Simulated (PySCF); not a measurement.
Gas-phase reaction: GaH3 + 3 F = GaF3 + 3 H

Computed with PySCF and rigid-rotor harmonic-oscillator thermochemistry at 1 bar. † marks an energy on the PBE0/def2-TZVP geometry and frequencies; other levels use their own. MP2 and CCSD(T) freeze the core. 6-31G* has spherical d functions here. Open shells (unrestricted): F (multiplicity 2), H (multiplicity 2); the rest are closed-shell singlets. Spin-orbit splitting is ignored; it lowers the true energy and changes the entropy of F. B3LYP is the form with VWN-RPA correlation. Ga: all electrons, no relativistic terms. GaH3: computed as isolated molecules; such fragments, hydroxides, amides, oligomers or adducts are transient or little studied in the gas. MP2 isn't extrapolated to the basis-set limit. CCSD(T) isn't extrapolated to the basis-set limit.

```
level                ΔH°(298 K), kJ
-------------------  --------------
B3LYP/6-31G*             (withheld)
B3LYP/def2-TZVP†         (withheld)
BLYP/def2-TZVP†          (withheld)
CCSD(T)/def2-TZVPP†            -589
MP2/def2-TZVPP†                -719
PBE/def2-TZVP†                 -667
PBE0/def2-QZVP†                -600
PBE0/def2-SVP†                 -597
PBE0/def2-TZVP           (withheld)
ωB97X-V/def2-TZVP†             -602
```

### Question
Complete the blanks.

### Answer

- B3LYP/6-31G*, ΔH°(298 K), kJ: -574
- B3LYP/def2-TZVP†, ΔH°(298 K), kJ: -572
- BLYP/def2-TZVP†, ΔH°(298 K), kJ: -617
- PBE0/def2-TZVP, ΔH°(298 K), kJ: -594
